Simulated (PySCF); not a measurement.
Computed with B3LYP-D3(BJ)/def2-TZVP // B3LYP-D3(BJ)/def2-SVP (PySCF). All species are isolated molecules in the gas phase. One relaxed conformer stands for a flexible species; it need not be the lowest. B3LYP has the VWN-RPA correlation part, as in Gaussian. Excitations are Tamm–Dancoff values on a coarser integration grid. The basis has no diffuse functions, so Rydberg states are missing or too high.

Reference species (SMILES): `Bc1cc(F)nc2ccccc12` (neutral, multiplicity 1).

```json
{
 "HOMO": "-6.93 eV",
 "brightest of the four lowest singlets (TDA)": "3.82 eV",
 "T1 excitation (TDA)": "2.63 eV",
 "LUMO": "-3.06 eV"
}
```

Changed species: `Bc1cc(F)cc2ncccc12`.

What does the change do to the HOMO, brightest of the four lowest singlets (TDA), T1 excitation (TDA) and LUMO?

the HOMO falls by 0.10 eV, to -7.03 eV; the brightest of the four lowest singlets (TDA) rises by 0.12 eV, to 3.94 eV; the T1 excitation (TDA) rises by 0.11 eV, to 2.74 eV; the LUMO increases by 0.26 eV, to -2.80 eV.
